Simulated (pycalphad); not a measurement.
All values are pycalphad results on the COST 507 light-alloy database (1999) (1 atm), not direct measurements. These are 1990s assessments: newer ones move some temperatures and phases. The system is extrapolated from its subsystems; higher-order compounds may be missing. Amounts are mole fractions of atoms. Diffusion is slow at the low end, where real alloys seldom reach equilibrium.

Task: Give the equilibrium state of Al-1.22Cu-0.57Li-2.62Mg (at.%) at 875 K.

Result: fcc, fraction 0.833, with 0.47 Cu, 0.54 Li, 1.9 Mg at.%; liquid, fraction 0.167, with 4.9 Cu, 0.70 Li, 6.4 Mg at.%.

Task: Give the equilibrium state of Al-1.22Cu-0.57Li-2.62Mg (at.%) at 400 K.

Result: fcc, fraction 0.929, with <0.01 Cu, 0.45 Li, 0.49 Mg at.%; TAU, fraction 0.035, with 11.0 Cu, no Li, 39.3 Mg at.%; SPHASE, fraction 0.031, with 25.0 Cu, no Li, 25.0 Mg at.%; ALCULI_T2, fraction 0.005, with 11.0 Cu, 32.0 Li, no Mg at.%.

Database names, with the compositions (at.%) that they take in these runs: SPHASE: Al 50 Cu 25 Mg 25; TAU: Al 49 Mg 39 Cu 10; ALCULI_T2: Al 57 Li 32 Cu 11. An entry "none" or "no" means that the model of the phase leaves that element out.
